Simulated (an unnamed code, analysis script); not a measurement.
## Easy axis and orbital moments of a free-standing square Re monolayer, spacing 3.288 Å

Which way do the moments of a free-standing square Re monolayer, spacing 3.288 Å point, and how firm is the answer?

Calculated with the unnamed code; PBE, PAW set soft_1.

## (1) Starting point

The cell holds 1 atom: 1 Re. Cell: a = 3.288 Å, b = 3.288 Å, c = 14.000 Å, α = 90.0°, β = 90.0°, γ = 90.0°. An idealised lattice of chosen spacing, in vacuum. Vacuum lies along c.

## (2) Two spin channels first

The work starts on two spin channels, which tell the size of the moments.

Contents of input.yaml:

```yaml
crystal:
  lattice:
    - [3.288, 0.0, 0.0]
    - [0.0, 3.288, 0.0]
    - [0.0, 0.0, 14.0]
  atoms:
    - { symbol: Re, position: [0.0, 0.0, 0.5], spin: 1.0 }
magnetization:
  spin_polarized: true
kpoints:
  mp_grid: { grid: [7, 7, 1] }
hamiltonian:
  xc: pbe
  pseudopotentials: { kind: paw, paw: { folder: soft_1 } }
scf:
  occupations: { method: fermi_dirac, width: 0.1 }
  max_iter: 120
  convergence: { dr2_threshold: 1.0e-08 }
  lower_state_search: "off"
output:
  write_density: true
  write_potential: true
  elf: true
  volumetric_format: npy
```

Started as:

```bash
> dft run input.yaml --threads 4 --pin off --max-ram 8192MiB --backend cpu --events-out ev --progress --plain --runs-dir out
```

Numbers of over 12 decimals in the logs are rounded to 6 here.

Log:

```text
Engine: dft, x86_64-unknown-linux-gnu
Pseudopotentials: kind: paw
Pseudopotential: Re, paw, valence charge 15, recommended cutoff 420 eV (normal), soft_1/Re.paw
Functional definition: PBE
  parameter kappa = 0.804
  parameter beta = 0.066725
  exchange = pbe_x(kappa = kappa, mu = beta*pi^2/3)
  correlation = pbe_c(beta = beta)
Crystal: 1 atoms, lattice volume = 151.353 Å³
Basis set: ecut = 420 eV, 2991 PW (Γ)
Bands: 12, of which v1, the nominal top of the filled ones, is band 8 counted from 1 (7 counted from 0)
Symmetry: 16 space group operations
Space group: P4/mmm (ITA 123), of the structure as read, at distance tolerance 5.3e-5 Å
Magnetic group: BNS 123.339 (UNI 999), of the structure as read, at distance tolerance 5.3e-5 Å
k-points: 10 of 49
Non-local potential: Re, projectors of the file, l = 0: 3, l = 1: 2, l = 2: 2, l = 3: 1
PAW form: soft (Blöchl's): semilocal exchange-correlation on the pseudo side does not see the compensation charge
PAW one-centre angular grid: Re, 590 points (default); XC on 64 Gauss nodes
Initial density: superposition of atomic densities (neutral atoms: chi_scale 0, normalization atom)
Starting moments: Σ|m| = 1 μB on 1 of 1 site
Initial wavefunctions: pseudopotential atomic-orbital guess
Functional: x = pbe(κ = 0.804, μ = 0.219515), c = pbe(β = 0.066725)
iter 1 solved again at ethr=1.44e-3 eV; its pass at ethr=3.10e-3 eV (dr2=2.15e-1 eV) is discarded
SCF iter   1: F=—  HF=-10862.377087 eV  |F-HF|=—  |Δ(HF+E_count)|=         —  Δρ=1.16e-2 (↑1.11e-2 ↓1.16e-2)  dr2=2.19e-1  dr2_m=1.35e-1  M=1.302 μB ∫|m|=1.302 μB  β_m=1.00  ethr=1.44e-3  ⟨swp⟩=1.0  Hψ=1718  notcnv=0
preconditioner: auto → LDOS  [metal: Δε(μ)=0.013 eV  Ē_g=3.639 eV  σ=0.100 eV  W_gap=0.03  n_scr=8 (ndim 8)  ℏωp=8.0 eV  f_vac=0.665  D(μ)=5.32/eV (n_scr^D=38)]
spin=Collinear: LDOS preconditioning applied to the charge; magnetization (m = ρ↑ − ρ↓) channel mixes plain (no charge-response kernel on spin).
SCF iter   2: F=—  HF=-10862.596125 eV  |F-HF|=—  |Δ(HF+E_count)|=   2.19e-1  Δρ=1.08e-2 (↑8.47e-3 ↓1.08e-2)  dr2=1.20e-1  dr2_m=1.10e-1  M=1.954 μB ∫|m|=1.956 μB  β_m=1.00  ethr=1.44e-3  ⟨swp⟩=2.5  Hψ=370  notcnv=0
SCF iter   3: F=—  HF=-10862.752873 eV  |F-HF|=—  |Δ(HF+E_count)|=   1.57e-1  Δρ=8.89e-3 (↑8.89e-3 ↓7.74e-3)  dr2=1.57e-2  dr2_m=9.09e-2  M=2.576 μB ∫|m|=2.577 μB  β_m=1.00  ethr=7.97e-4  ⟨swp⟩=2.5  Hψ=525  notcnv=0
SCF iter   4: F=—  HF=-10862.899900 eV  |F-HF|=—  |Δ(HF+E_count)|=   1.47e-1  Δρ=1.04e-2 (↑1.04e-2 ↓8.18e-3)  dr2=2.45e-2  dr2_m=1.17e-1  M=3.245 μB ∫|m|=3.246 μB  β_m=1.00  ethr=1.05e-4  ⟨swp⟩=2.0  Hψ=482  notcnv=0
SCF iter   5: F=—  HF=-10863.050185 eV  |F-HF|=—  |Δ(HF+E_count)|=   1.50e-1  Δρ=8.42e-3 (↑8.42e-3 ↓5.00e-3)  dr2=6.87e-2  dr2_m=5.22e-2  M=3.665 μB ∫|m|=3.667 μB  β_m=1.00  ethr=1.05e-4  ⟨swp⟩=2.0  Hψ=452  notcnv=0
SCF iter   6: F=—  HF=-10863.142124 eV  |F-HF|=—  |Δ(HF+E_count)|=   9.19e-2  Δρ=8.50e-3 (↑8.50e-3 ↓4.64e-3)  dr2=1.82e-1  dr2_m=1.64e-2  M=3.849 μB ∫|m|=3.851 μB  β_m=1.00  ethr=1.05e-4  ⟨swp⟩=2.0  Hψ=509  notcnv=0
SCF iter   7: F=—  HF=-10863.169187 eV  |F-HF|=—  |Δ(HF+E_count)|=   2.71e-2  Δρ=7.95e-3 (↑7.95e-3 ↓4.70e-3)  dr2=2.06e-1  dr2_m=5.67e-3  M=3.899 μB ∫|m|=3.902 μB  β_m=0.30  ethr=1.05e-4  ⟨swp⟩=2.1  Hψ=371  notcnv=0
Mixer restart at iter 7: flushing history
spin-set hold released at iteration 7 (site moments contracting): the magnetisation degrees of freedom join the quasi-Newton model from the next iteration; the mixer history was flushed
SCF iter   8: F=—  HF=-10863.140995 eV  |F-HF|=—  |Δ(HF+E_count)|=   2.82e-2  Δρ=5.21e-3 (↑5.21e-3 ↓2.81e-3)  dr2=9.07e-2  dr2_m=2.60e-3  M=3.897 μB ∫|m|=3.899 μB  β_m=0.58  ethr=1.05e-4  ⟨swp⟩=2.9  Hψ=453  notcnv=0
SCF iter   9: F=—  HF=-10863.123377 eV  |F-HF|=—  |Δ(HF+E_count)|=   1.76e-2  Δρ=7.40e-4 (↑4.93e-4 ↓7.40e-4)  dr2=1.59e-3  dr2_m=2.22e-4  M=3.889 μB ∫|m|=3.891 μB  β_m=0.77  ethr=1.05e-4  ⟨swp⟩=2.1  Hψ=477  notcnv=0
SCF iter  10: F=—  HF=-10863.124792 eV  |F-HF|=—  |Δ(HF+E_count)|=   1.41e-3  Δρ=1.36e-4 (↑1.12e-4 ↓1.36e-4)  dr2=6.14e-5  dr2_m=8.32e-6  M=3.891 μB ∫|m|=3.893 μB  β_m=0.88  ethr=1.06e-5  ⟨swp⟩=2.1  Hψ=498  notcnv=0
SCF iter  11: F=—  HF=-10863.124883 eV  |F-HF|=—  |Δ(HF+E_count)|=   9.10e-5  Δρ=2.54e-5 (↑2.54e-5 ↓1.94e-5)  dr2=8.10e-7  dr2_m=4.06e-7  M=3.892 μB ∫|m|=3.893 μB  β_m=0.94  ethr=4.09e-7  ⟨swp⟩=2.2  Hψ=371  notcnv=0
SCF iter  12: F=—  HF=-10863.124885 eV  |F-HF|=—  |Δ(HF+E_count)|=   1.75e-6  Δρ=4.40e-6 (↑4.40e-6 ↓3.06e-6)  dr2=1.90e-8  dr2_m=1.45e-8  M=3.892 μB ∫|m|=3.893 μB  β_m=0.97  ethr=5.40e-9  ⟨swp⟩=2.6  Hψ=438  notcnv=0
SCF iter  13: F=-10863.124885 eV  HF=-10863.124885 eV  |F-HF|=8.77e-10  |Δ(HF+E_count)|=   1.74e-7  Δρ=7.72e-7 (↑7.72e-7 ↓5.94e-7)  dr2=1.40e-9  dr2_m=1.67e-10  M=3.892 μB ∫|m|=3.893 μB  ethr=6.67e-11  ⟨swp⟩=5.0  Hψ=885  notcnv=0
SCF 1 converged in 13 iterations: F = -10863.124885 eV  dr2 = 1.40e-9
  greatest PAW one-centre occupation: 1.000 electrons in one spin orbital (limit 2), on the Re atom at site 0 (counted from 0), in its partial waves of l = 0
WARN: The output density's exchange-correlation potential varies sharply where the density is thin. Do not read a vacuum level from v_tot or v_xc, or from such a field of the output density. On a cell that repeats whose density bears no net charge and no dipole along the vacuum's axis use v_es (v_loc + v_h of the components); under efield.dipole_correction with no amplitude use v_es + v_field, which holds any externa [...]
SCF converged after 13 iterations
Magnetization: 3.8918 μB (9.4459 up, 5.5541 down)
Absolute magnetization: 3.8932 μB (∫|ρ↑−ρ↓|, with the PAW one-centre terms)
Spin contamination: 0.0096 ħ² per cell (⟨S²⟩ above its minimum at these occupations)
Per-site moments (μB) at R_I (Å): [(3.321984, 1.3563)]
Free energy (F): -10863.124885 eV
Harris-Foulkes:  -10863.124885 eV  (|F-HF|=8.77e-10)
Internal energy: -10863.074019 eV  (E = F + TS)
E sigma→0 (E₀):  -10863.099452 eV
Entropy (-TS):   -0.050866 eV (-50.866 meV/atom)
Fermi energy:    -1.203526 eV
--- Per-component energies (eV) ---
  E_band       = -439.750195
  E_kinetic    = 511.865578
  E_local      = -4758.099411  (includes V_loc(G=0)·N_el)
  E_nonlocal   = 86.478082
  E_hartree    = 2076.346609
  E_xc         = -348.936825
  E_vxc        = -280.014979  (∫ρ·V_xc dr)
  E_paw        = -8705.946638  (= ΣΔE_a)
  E_vpaw       = -152.671525  (= ΣTr[D̂ρ^β])
  E_aug_tail   = 0.000058  (compensation charges beyond the density's cutoff)
  E_ewald      = 275.218528
  E_smearing   = -0.050866  (= −TS)
  E_closure    = -0.000000  (closes the sum)
  Σ components = -10863.124885   (vs F -10863.124885, Δ=0.00e0)
--- Band table (eV; the first three rows and the last of 20) ---
  k-point 0 ↑: bands = [... 4 lower, -6.0792, -3.7684, -3.4314, -2.1198, -2.1198, -1.1531, -0.5998, 2.4412]
  k-point 1 ↑: bands = [... 4 lower, -5.7231, -3.5749, -3.3402, -2.5768, -2.0935, -1.3641, -0.0405, 2.7090]
  k-point 2 ↑: bands = [... 4 lower, -4.9081, -3.2626, -3.2278, -2.7279, -2.0336, -1.7919, 1.0119, 3.4951]
  k-point 9 ↓: bands = [... 4 lower, -2.0912, -0.7795, -0.7128, 0.2215, 0.9831, 1.8397, 3.9418, 5.8289]
```

Wall time 2.2 s (4 threads of Intel Xeon 6975P-C (Granite Rapids), shared host); peak memory 0.4 GiB.

In the SCF lines HF is the Harris–Foulkes energy and dr2 the Hartree energy of the density residual, in eV; the loop may stop once dr2 is under the threshold and the program's other checks hold. Hψ counts applications of the Hamiltonian.

Spin moment in the atom's sphere by atom:

| atom | spin moment in the atom's sphere (μB) |
| --- | --- |
| Re1 | 3.32 |

The run ends ferromagnetic, with a net moment of 3.89 μB a cell. With one Re atom carrying the moment, parallel order of its images is forced by the cell, not found.

Spin density in the ca plane at fractional y = 0.000, with atoms of Re within 0.2 Å of it.

Values in e/Å³, 5 rows by 16 columns, each cell a mean:
```
0.00 0.00 0.00 0.00 0.00 0.01 0.12 0.54 0.54 0.21 0.01 0.00 0.00 0.00 0.00 0.00
0.00 0.00 0.00 0.00 0.00 0.00 0.04 0.12 0.12 0.05 0.01 0.00 0.00 0.00 0.00 0.00
0.00 0.00 0.00 0.00 0.00 0.00 0.02 0.03 0.03 0.02 0.00 0.00 0.00 0.00 0.00 0.00
0.00 0.00 0.00 0.00 0.00 0.00 0.05 0.22 0.23 0.09 0.01 0.00 0.00 0.00 0.00 0.00
0.00 0.00 0.00 0.00 0.00 0.01 0.14 0.61 0.60 0.25 0.02 0.00 0.00 0.00 0.00 0.00
```
Columns run along c (14.0 Å), rows up along a (3.3 Å). Atoms in or near the plane, at fractional coordinates: Re at (0.50, 0.00).

Valence density in the ca plane at fractional y = 0.000, with atoms of Re within 0.2 Å of it. It is the smooth field of the valence electrons, not physical close to the nuclei.

Values in e/Å³, 5 rows by 16 columns, each cell a mean:
```
0.0 0.0 0.0 0.0 0.0 0.0 0.2 2.9 4.0 0.3 0.0 0.0 0.0 0.0 0.0 0.0
0.0 0.0 0.0 0.0 0.0 0.0 0.1 0.4 0.6 0.1 0.0 0.0 0.0 0.0 0.0 0.0
0.0 0.0 0.0 0.0 0.0 0.0 0.0 0.2 0.2 0.1 0.0 0.0 0.0 0.0 0.0 0.0
0.0 0.0 0.0 0.0 0.0 0.0 0.1 0.8 1.2 0.1 0.0 0.0 0.0 0.0 0.0 0.0
0.0 0.0 0.0 0.0 0.0 0.0 0.2 3.7 4.9 0.4 0.0 0.0 0.0 0.0 0.0 0.0
```
Columns run along c (14.0 Å), rows up along a (3.3 Å). Atoms in or near the plane, at fractional coordinates: Re at (0.50, 0.00).

ELF in the ca plane at fractional y = 0.000, with atoms of Re within 0.2 Å of it. It is the smooth field of the valence electrons, not physical close to the nuclei.

Ten even steps from '0' (0.00) to '9' (0.69), each cell a mean:
```
0000000000000134569989855421000000000000
0000000000000124556898654320000000000000
0000000000000013444454443210000000000000
0000000000000012345555442100000000000000
0000000000000001345666532100000000000000
0000000000000012344444443210000000000000
0000000000000123445676544310000000000000
0000000000000134568999755421000000000000
0000000000000134579879865421000000000000
```
Columns run along c (14.0 Å), rows up along a (3.3 Å). Atoms in or near the plane, at fractional coordinates: Re at (0.50, 0.00).

## (3) The same state on a denser mesh

Levels at the Fermi energy are partly filled, so moments and energy differences can hang on the k-mesh, and the state is solved again on a denser one.

input.yaml, the sections that differ from step 2:

```yaml
crystal:
  lattice:
    - [3.288, 0.0, 0.0]
    - [0.0, 3.288, 0.0]
    - [0.0, 0.0, 14.0]
  atoms:
    - { symbol: Re, position: [0.0, 0.0, 0.5], spin: 3.32 }
kpoints:
  mp_grid: { grid: [16, 16, 1] }
basis:
  ecutwfc: 420.0
checkpoint:
  read: start
  write: ck
  compress: false
  write_wavefunctions: false
  write_every: 100000
# magnetization, hamiltonian, scf: as in step 2
# output: removed
```

Log:

```text
[...]
Magnetization: 3.9725 μB (9.4862 up, 5.5138 down)
Absolute magnetization: 3.9734 μB (∫|ρ↑−ρ↓|, with the PAW one-centre terms)
[...]
Per-site moments (μB) at R_I (Å): [(3.384134, 1.3563)]
Free energy (F): -10863.109022 eV
[...]
Internal energy: -10863.049077 eV  (E = F + TS)
E sigma→0 (E₀):  -10863.079049 eV
Entropy (-TS):   -0.059945 eV (-59.945 meV/atom)
Fermi energy:    -1.198650 eV
[...]
[key lines of the parts left out:]
SCF converged after 7 iterations
```

Run time: 1.4 s. Hardware: 4 threads; peak memory 0.5 GiB; 4.6 s of CPU time.

Spin moment in the atom's sphere by atom:

| atom | spin moment in the atom's sphere (μB) |
| --- | --- |
| Re1 | 3.38 |

The run ends ferromagnetic, with a net moment of 3.97 μB a cell, against 3.89 μB on the first mesh.

The folder named start holds the saved collinear state.

## (4) Moments along the normal, mesh 11×11×1

Spin–orbit coupling ties the moments to the lattice. One self-consistent run is made for each direction, alike in all else, and the energies are subtracted.

input.yaml, the sections that differ from step 3:

```yaml
crystal:
  lattice:
    - [3.288, 0.0, 0.0]
    - [0.0, 3.288, 0.0]
    - [0.0, 0.0, 14.0]
  atoms:
    - { symbol: Re, position: [0.0, 0.0, 0.5], spin: 3.38, spin_axis: [0.0, 0.0, 1.0] }
kpoints:
  mp_grid: { grid: [11, 11, 1] }
hamiltonian:
  xc: pbe
  noncollinear_xc: locally_collinear
  pseudopotentials: { kind: paw_fr, paw: { folder: soft_1 } }
magnetization:
  noncollinear: true
  spin_orbit: true
output:
  hubbard: { sites: [{ species: Re, l: d }] }
  write_density: true
  write_potential: true
  elf: true
  volumetric_format: npy
# scf, basis: as in step 3
# checkpoint: removed
```

Started as:

```bash
> dft run input.yaml --threads 1 --pin off --max-ram 2048MiB --backend cpu --events-out ev --progress --plain --runs-dir out
```

Log:

```text
[...]
Crystal: 1 atoms, lattice volume = 151.353 Å³
Basis set: ecut = 420 eV, 2991 PW (Γ)
Bands: 24, of which v1, the nominal top of the filled ones, is band 15 counted from 1 (14 counted from 0)
Symmetry: 8 space group operations + 8 with time reversal
[...]
k-points: 21 of 121 (time reversal used)
Projection manifold: j_resolved (fully-relativistic pseudo-atomic orbitals)
[...]
Starting moments: Σ|m| = 3.38 μB on 1 of 1 site
[...]
SCF iter  15: F=-10890.036356 eV  HF=-10890.036356 eV  |F-HF|=1.89e-10  |Δ(HF+E_count)|=   1.04e-8  Δρ=2.03e-6  dr2=1.01e-9  dr2_m=1.56e-9  ethr=1.40e-11  |M|=3.76e0 ∫|m|=3.76e0 μB  |m|>n=9.6e-3 m-floor=0.0e0 τ_xc=1.1e-17  ⟨swp⟩=1.2  Hψ=1504  notcnv=0
SCF 1 converged in 15 iterations: F = -10890.036356 eV  dr2 = 1.01e-9
[...]
SCF converged after 15 iterations
Stability not checked: this state was not tested for a lower state beside it, because this non-collinear magnet's GGA is evaluated by the locally collinear projection, under which the energy is not smooth in the magnetisation (locally_collinear_gga; see scf.lower_state_search)
Magnetization: |M| = 3.7569 μB,  M = (-0.0000, -0.0000, +3.7569) μB
Absolute magnetization: 3.7618 μB (∫|m|, with the PAW one-centre terms)
  site 0: m = (+0.0000, +0.0000, +3.1824) μB, |m| = 3.1824 μB  (R = 1.36 Å)
Free energy (F): -10890.036356 eV
[...]
Internal energy: -10889.970037 eV  (E = F + TS)
E sigma→0 (E₀):  -10890.003196 eV
Entropy (-TS):   -0.066320 eV (-66.320 meV/atom)
Fermi energy:    -1.271589 eV
[...]
--- Band table (eV; the first three rows and the last of 21) ---
  k-point 0: bands = [... 11 lower, -3.4224, -2.5501, -2.3776, -1.8018, -1.0959, -0.7352, -0.6356, 0.4127, ... 5 higher]
  k-point 1: bands = [... 11 lower, -3.3893, -2.5267, -2.4514, -1.8817, -1.1864, -0.7163, -0.3485, 0.0223, ... 5 higher]
  k-point 2: bands = [... 11 lower, -3.2775, -2.8386, -2.2914, -1.8771, -1.4127, -0.5967, -0.4251, 0.2192, ... 5 higher]
  k-point 20: bands = [... 11 lower, -2.7860, -2.2197, -0.9336, -0.7732, -0.1285, 0.2206, 1.1087, 1.2839, ... 5 higher]
--- Occupation matrices: 1 shell (Löwdin-built; ε = 2.00e-2, provisional) ---
  Re0 d_5D: site group D4h (4/mmm)
  Re0 d_5D spinor Tr n = 5.5744  λ = 0.048 0.059 0.072 0.239 0.528 0.764 0.930 0.953 0.989 0.992  [3× z2 0.33 E1/2g(0.67) | xy 0.90 E3/2g(1.00) | x2-y2 0.90 E3/2g(1.00) | x2-y2 0.91 E3/2g(1.00) | xy 0.90 E3/2g(1.00) | z2 0.97 E1/2g(1.00) | 2× xz 0.49 E1/2g(0.50)]
  Tr n, λ and their labels are of the run-group-symmetrised matrices; stabiliser: 16 of 32 elements of G0×{1,Θ} (closed), max defect 3.4e-15 at τ = 4.2e-3
```

Run time: 19 s. Hardware: 1 thread; peak memory 0.63 GiB.

It ends ferromagnetic, with 3.18 μB on the largest site. The orbital moment of Re no. 1 has a size of 0.25 μB.

Orbital moment of the d or f shell by atom:

| atom | x (μB) | y (μB) | z (μB) | size |
| --- | --- | --- | --- | --- |
| Re1 | 0.000 | 0.000 | 0.252 | 0.252 |

## (5) Moments in plane, along a, mesh 11×11×1

input.yaml, the sections that differ from step 4:

```yaml
crystal:
  lattice:
    - [3.288, 0.0, 0.0]
    - [0.0, 3.288, 0.0]
    - [0.0, 0.0, 14.0]
  atoms:
    - { symbol: Re, position: [0.0, 0.0, 0.5], spin: 3.38, spin_axis: [1.0, 0.0, 0.0] }
output:
  hubbard: { sites: [{ species: Re, l: d }] }
# kpoints, hamiltonian, scf, basis, magnetization: as in step 4
```

Log:

```text
[...]
Crystal: 1 atoms, lattice volume = 151.353 Å³
Basis set: ecut = 420 eV, 2991 PW (Γ)
Bands: 24, of which v1, the nominal top of the filled ones, is band 15 counted from 1 (14 counted from 0)
Symmetry: 4 space group operations + 4 with time reversal
[...]
k-points: 36 of 121
Projection manifold: j_resolved (fully-relativistic pseudo-atomic orbitals)
[...]
--- Occupation matrices: 1 shell (Löwdin-built; ε = 2.00e-2, provisional) ---
  Re0 d_5D: site group D4h (4/mmm)
  Re0 d_5D spinor Tr n = 5.5734  λ = 0.046 0.073 0.076 0.272 0.463 0.803 0.909 0.950 0.988 0.993  [yz 0.64 E1/2g(0.67) | 2× xz 0.48 E1/2g(0.55) | xy 0.90 E3/2g(0.97) | x2-y2 0.93 E3/2g(1.00) | x2-y2 0.93 E3/2g(0.97) | xy 0.89 E3/2g(0.95) | z2 0.97 E1/2g(0.97) | 2× yz 0.49 E1/2g(0.58)]
[...]
[key lines of the parts left out:]
SCF converged after 15 iterations
Magnetization: |M| = 3.6924 μB,  M = (+3.6924, -0.0000, -0.0000) μB
Free energy (F): -10890.029105 eV
Fermi energy:    -1.289178 eV
```

Run time: 24 s. Hardware: 1 thread; peak memory 0.67 GiB.

It ends ferromagnetic, with 3.13 μB on the largest site. The orbital moment of Re no. 1 has a size of 0.24 μB.

Between step 4 and this run (direction in plane, along a) the value for the largest orbital moment of the d or f shell moves from 0.252 μB to 0.242 μB (-4 %).

## (6) Moments in plane, across a, mesh 11×11×1

input.yaml, as its differences from that of step 5:

```diff
@@ -6,3 +6,3 @@
   atoms:
-    - { symbol: Re, position: [0.0, 0.0, 0.5], spin: 3.38, spin_axis: [1.0, 0.0, 0.0] }
+    - { symbol: Re, position: [0.0, 0.0, 0.5], spin: 3.38, spin_axis: [0.0, 1.0, 0.0] }
 kpoints:
```

Log:

```text
[...]
Crystal: 1 atoms, lattice volume = 151.353 Å³
Basis set: ecut = 420 eV, 2991 PW (Γ)
Bands: 24, of which v1, the nominal top of the filled ones, is band 15 counted from 1 (14 counted from 0)
Symmetry: 4 space group operations + 4 with time reversal
[...]
k-points: 36 of 121
Projection manifold: j_resolved (fully-relativistic pseudo-atomic orbitals)
[...]
--- Occupation matrices: 1 shell (Löwdin-built; ε = 2.00e-2, provisional) ---
  Re0 d_5D: site group D4h (4/mmm)
  Re0 d_5D spinor Tr n = 5.5734  λ = 0.046 0.073 0.076 0.272 0.463 0.803 0.909 0.950 0.988 0.993  [xz 0.64 E1/2g(0.67) | 2× yz 0.48 E1/2g(0.55) | xy 0.90 E3/2g(0.97) | x2-y2 0.93 E3/2g(1.00) | x2-y2 0.93 E3/2g(0.97) | xy 0.89 E3/2g(0.95) | z2 0.97 E1/2g(0.97) | 2× xz 0.49 E1/2g(0.58)]
[...]
[key lines of the parts left out:]
SCF converged after 15 iterations
Magnetization: |M| = 3.6924 μB,  M = (-0.0000, +3.6924, +0.0000) μB
Free energy (F): -10890.029105 eV
Fermi energy:    -1.289176 eV
```

Elapsed: 24 s, on 1 thread; peak memory 0.66 GiB.

It ends ferromagnetic, with 3.13 μB on the largest site. The orbital moment of Re no. 1 has a size of 0.24 μB.

For the largest orbital moment of the d or f shell, step 4 gave 0.252 μB; this run, with direction in plane, across a, gives 0.242 μB (-4 %).

(Continued in part 2 of 2.)

[Logs and program files are shortened in this print: banners, set-up blocks, solver, clock and traceback lines can be left out without a mark of their own.]

[Logs are printed without paths, hosts, clocks, repeated set-up lines and the standing remarks that a program may print on its own settings, such as how far it seeks lower states.]

[Hosts, paths, dates, database ids (printed as entryN), source tags and the programs' standing remarks are cut or masked in the printed files.]
